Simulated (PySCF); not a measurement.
Job for PySCF: D3(BJ) and D4 dispersion corrections on C2H6Ge (SMILES [CH3][Ge][CH3]), a point of a torsion scan.

```python
from pyscf import gto
from pyscf.dispersion import dftd3, dftd4

mol = gto.M(
    atom='''
    C     1.48732984   -0.03850450    0.07790672
    Ge    0.09930026    0.35334540   -1.35779239
    C    -1.48381233   -0.30829088   -0.26900885
    H     1.98300331   -0.97985853   -0.16453650
    H     2.26467267    0.72552750    0.09855260
    H     1.06887014   -0.12803382    1.07811086
    H    -1.29977181   -1.31136822    0.11411600
    H    -2.41175789   -0.32849767   -0.83936974
    H    -1.63467711    0.34747862    0.58868513
    ''',
    basis='def2-svp',
    charge=0, spin=0, verbose=0, max_memory=1800)
d3, d4 = {}, {}
for xc in ['hf', 'pbe', 'blyp', 'revpbe', 'tpss', 'r2scan', 'b3lyp', 'pbe0', 'bhlyp', 'camb3lyp', 'b2plyp']:
    d3[xc] = float(dftd3.DFTD3Dispersion(mol, xc=xc, version='d3bj', atm=False).get_dispersion()['energy'])
    print(f'D3(BJ) {xc:10s} {d3[xc]:14.8f} Eh')
for xc in ['hf', 'pbe', 'blyp', 'revpbe', 'tpss', 'r2scan', 'b3lyp', 'pbe0', 'bhlyp', 'camb3lyp', 'b2plyp']:
    d4[xc] = float(dftd4.DFTD4Dispersion(mol, xc={'camb3lyp': 'cam-b3lyp'}.get(xc, xc), atm=True).get_dispersion()['energy'])
    print(f'D4     {xc:10s} {d4[xc]:14.8f} Eh')
```

Output:

```
D3(BJ) hf            -0.04924657 Eh
D3(BJ) pbe           -0.00591635 Eh
D3(BJ) blyp          -0.01304756 Eh
D3(BJ) revpbe        -0.01498123 Eh
D3(BJ) tpss          -0.00752806 Eh
D3(BJ) r2scan        -0.00158651 Eh
D3(BJ) b3lyp         -0.01072244 Eh
D3(BJ) pbe0          -0.00516610 Eh
D3(BJ) bhlyp         -0.00870609 Eh
D3(BJ) camb3lyp      -0.00478250 Eh
D3(BJ) b2plyp        -0.00512361 Eh
D4     hf            -0.02046848 Eh
D4     pbe           -0.00557628 Eh
D4     blyp          -0.01244978 Eh
D4     revpbe        -0.01752277 Eh
D4     tpss          -0.00753141 Eh
D4     r2scan        -0.00129728 Eh
D4     b3lyp         -0.00906760 Eh
D4     pbe0          -0.00466357 Eh
D4     bhlyp         -0.00699066 Eh
D4     camb3lyp      -0.00471848 Eh
D4     b2plyp        -0.00385637 Eh
```

The run finished.

Cost: around 0.020 core-seconds (rough).
